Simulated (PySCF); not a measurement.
Gas-phase reaction: 3 CH₃SH + CH ⇌ 3 SH + C₄H₁₀ (n-butane)

Method: PySCF energies plus ideal-gas RRHO corrections (1 bar). S°(298 K) at PBE0/def2-TZVP differs from the NASA 1993 table for C₄H₁₀ (n-butane) (-9 J/mol/K); whether the harmonic model or the table's entry is off was not settled. † marks an energy on the PBE0/def2-TZVP geometry and frequencies. Open shells (unrestricted): CH (multiplicity 2, electronic degeneracy 4), SH (multiplicity 2, electronic degeneracy 4); the rest are closed-shell singlets. Spin-orbit splitting is ignored; it lowers the true energy and changes the entropy of CH, SH. B3LYP is the form with VWN-RPA correlation. The harmonic model lacks anharmonicity and excited electronic states, which grow with temperature; levels with a mode under 35 cm⁻¹ are left out. Internal rotation in CH₃SH, C₄H₁₀ (n-butane) is treated as a harmonic vibration of one conformer, which makes the entropy rough. Warning, spin contamination: CH (B3LYP/def2-TZVP†, BLYP/def2-TZVP†, M06-2X/def2-TZVP†, PBE/def2-TZVP†, PBE0/def2-SVP†).

ΔH° and ΔS° at 298 K: B3LYP/def2-TZVP† -234 kJ, -48 J/K; BLYP/def2-TZVP† -221 kJ, -48 J/K; M06-2X/def2-TZVP† -227 kJ, -48 J/K; PBE/def2-TZVP† -228 kJ, -48 J/K; PBE0/def2-SVP† -286 kJ, -48 J/K.

Q: With the heat capacities included, give log10 K (1 bar) at 600, 1000, 1400, 1600, 1800 K from B3LYP/def2-TZVP†, BLYP/def2-TZVP†, M06-2X/def2-TZVP†, PBE/def2-TZVP†, PBE0/def2-SVP†.

A: 
```json
[
 {"T (K)": "600", "B3LYP/def2-TZVP†": "17.8", "BLYP/def2-TZVP†": "16.7", "M06-2X/def2-TZVP†": "17.2", "PBE/def2-TZVP†": "17.3", "PBE0/def2-SVP†": "22.3"},
 {"T (K)": "1000", "B3LYP/def2-TZVP†": "9.6", "BLYP/def2-TZVP†": "8.9", "M06-2X/def2-TZVP†": "9.2", "PBE/def2-TZVP†": "9.3", "PBE0/def2-SVP†": "12.3"},
 {"T (K)": "1400", "B3LYP/def2-TZVP†": "6.1", "BLYP/def2-TZVP†": "5.7", "M06-2X/def2-TZVP†": "5.9", "PBE/def2-TZVP†": "5.9", "PBE0/def2-SVP†": "8.1"},
 {"T (K)": "1600", "B3LYP/def2-TZVP†": "5.0", "BLYP/def2-TZVP†": "4.6", "M06-2X/def2-TZVP†": "4.8", "PBE/def2-TZVP†": "4.9", "PBE0/def2-SVP†": "6.7"},
 {"T (K)": "1800", "B3LYP/def2-TZVP†": "4.2", "BLYP/def2-TZVP†": "3.8", "M06-2X/def2-TZVP†": "4.0", "PBE/def2-TZVP†": "4.0", "PBE0/def2-SVP†": "5.7"}
]
```
